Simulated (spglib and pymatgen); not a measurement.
# Lu$_{3}$(P$_{3}$Pd$_{10}$)$_{2}$: a form to analyse

A powder of Lu₃(P₃Pd₁₀)₂ is cubic.

Simulated powder pattern, Ag Kα, λ = 0.560885 Å (kinematic, ideal powder, no thermal factors, no anomalous dispersion; the 18 strongest lines at most, above 1 %, up to 2θ = 30°):

```csv
2θ (°),I/Imax (%)
11.86,22
13.00,39
13.79,100
15.02,36
15.72,20
15.94,9.2
16.81,5.3
17.64,13
21.31,6.9
21.97,8.5
22.62,35
23.09,17
24.31,5.6
25.47,5.0
26.17,26
26.59,11
29.33,4.6
29.70,4.6
```

Q: Assign Miller indices and find the cell.

A: Centring F, a = b = c = 12.1350 Å, α = β = γ = 90.00°. Lines: 11.86° (420), 13.00° (422), 13.79° (333)+(511), 15.02° (440), 15.72° (531), 15.94° (600)+(442), 16.81° (620), 17.64° (622), 21.31° (800), 21.97° (644)+(820), 22.62° (660)+(822), 23.09° (751)+(555), 24.31° (911)+(753), 25.47° (931), 26.17° (844), 26.59° (933)+(771), 29.33° (10 4 2), 29.70° (11 1 1)+(775). The structure behind the pattern has space group Fm-3m (No. 225); the lines alone need not fix it.

Coordinates from mp-1210990 of the Materials Project (computed, not measured). By spglib and pymatgen, symprec 0.01 Å.
